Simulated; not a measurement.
Molecule: C4H5O2 (charge -1, singlet). It need not be the lowest isomer of its formula. Whether it binds its extra electron was not tested at this geometry. 
Structure (B3LYP-D3(BJ)/def2-TZVP minimum search):
SMILES: [CH2-]C(=O)C(C)=O
```xyz
11

C      1.9317    -0.2333     0.0495
C      0.6237    -0.4700    -0.3048
O      0.1439    -1.3558    -1.0841
C     -0.4075     0.4719     0.3331
O     -0.1659     1.3862     1.1061
C     -1.8442     0.1876    -0.0759
H      2.7253    -0.8511    -0.3544
H      2.1780     0.5679     0.7312
H     -1.9356     0.2488    -1.1616
H     -2.1017    -0.8416     0.1800
H     -2.5113     0.8957     0.4171
```
Charge -1, spin multiplicity 1.

Basis-set convergence of Hartree-Fock and CCSD correlation energies (hartree) with the program. Cores are frozen in the correlated levels unless marked. No spin-orbit coupling. Non-relativistic. This anion needs diffuse functions, which these sets lack.

The Hartree-Fock reference is unstable (checked in the largest basis), which strains HF and MP2. 

```json
[
 {"basis": "cc-pVDZ", "functions": "109", "E(HF)": "-304.10474", "E(corr, CCSD)": "-0.94381"},
 {"basis": "cc-pVTZ", "functions": "250", "E(HF)": "___", "E(corr, CCSD)": "___"}
]
```

Task: Some entries are withheld; supply them.

Result: 
- cc-pVTZ, E(HF): -304.19703
- cc-pVTZ, E(corr, CCSD): -1.15075
